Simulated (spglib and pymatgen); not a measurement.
```cif
data_Nd2Ni2Sb2
_chemical_formula_sum 'Nd2 Ni2 Sb2'
_space_group_name_H-M_alt 'P63/mmc'
_space_group_IT_number 194
_space_group_name_Hall '-P 6c 2c'
_cell_length_a 4.34026
_cell_length_b 4.34026
_cell_length_c 8.34863
_cell_angle_alpha 90.000
_cell_angle_beta 90.000
_cell_angle_gamma 120.000
loop_
_atom_site_label
_atom_site_type_symbol
_atom_site_symmetry_multiplicity
_atom_site_Wyckoff_symbol
_atom_site_fract_x
_atom_site_fract_y
_atom_site_fract_z
_atom_site_occupancy
Nd1 Nd 2 a 0.00000 0.00000 0.00000 1
Ni1 Ni 2 c 0.33333 0.66667 0.25000 1
Sb1 Sb 2 d 0.66667 0.33333 0.25000 1
```

Problem. What layers does a cut along (101) meet, and what is the surface unit cell?

Solution. Surface mesh 4.340 Å × 9.409 Å, angle 103.3°, area 39.74 Å². The stacking repeats (up to a lateral shift) every 3.427 Å. Layers (atoms within 0.1 Å grouped), per mesh:

```
layer  height (Å)  atoms  gap to next (Å)
-----  ----------  -----  ---------------
1            0.00     Sb             0.29
2            0.29     Nd             0.29
3            0.57     Sb             1.14
4            1.71     Ni             0.29
5            2.00     Nd             0.29
6            2.28     Ni             1.14
```

Structure: Materials Project mp-1025087, relaxed with DFT. Analysis: spglib and pymatgen, 0.01 Å.
